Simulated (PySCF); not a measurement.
Gas-phase reaction: B + S → BS

Energies from PySCF, thermal terms from the rigid-rotor harmonic-oscillator model, ideal gas at 1 bar. The comparison is the NASA 1993 polynomial table, which mixes measured and estimated data. After a fit of one offset per element over all species, the range-separated, M06-2X, PBE0/def2-QZVP and CCSD(T)/def2-TZVPP enthalpies, where run, lie to one side of the table for BS (+49 kJ/mol): a fault of the table's entry, another state or a shared error of the levels is possible; this was not checked at source. † marks an energy on the PBE0/def2-TZVP geometry and frequencies. MP2 and CCSD(T) freeze the core. Open shells (unrestricted): B (multiplicity 2, electronic degeneracy 6), S (multiplicity 3, electronic degeneracy 9), BS (multiplicity 2). Spin-orbit splitting is ignored; it lowers the true energy and changes the entropy of B, S. B3LYP is the form with VWN-RPA correlation. MP2 isn't extrapolated to the basis-set limit; its ΔH°(298 K) is -560.9 kJ in def2-SVP and -568.8 kJ in def2-TZVPP. CCSD(T) isn't extrapolated to the basis-set limit; its ΔH°(298 K) is -531.0 kJ in def2-SVP and -533.1 kJ in def2-TZVPP. The harmonic model lacks anharmonicity and excited electronic states, which grow with temperature; levels with a mode under 35 cm⁻¹ are left out. The table's entry may be an old estimate for BS (not checked at source). Warning, large T1 diagnostic: BS (CCSD(T)/def2-SVP†). Warning, spin contamination: BS (CCSD(T)/def2-SVP†, HF/def2-TZVP†, MP2/def2-TZVPP†).

```
level              ΔH°(298 K), kJ  minus table  ΔG°(800 K), kJ
-----------------  --------------  -----------  --------------
table                      -593.9            -          -506.3
B3LYP/def2-TZVP†           -553.3         40.6          -464.2
CCSD(T)/def2-SVP†          -531.0         62.9          -441.9
HF/def2-TZVP†              -390.2        203.7          -301.2
MP2/def2-TZVPP†            -568.8         25.1          -479.7
PBE/def2-TZVP†             -600.9         -7.0          -511.8
```
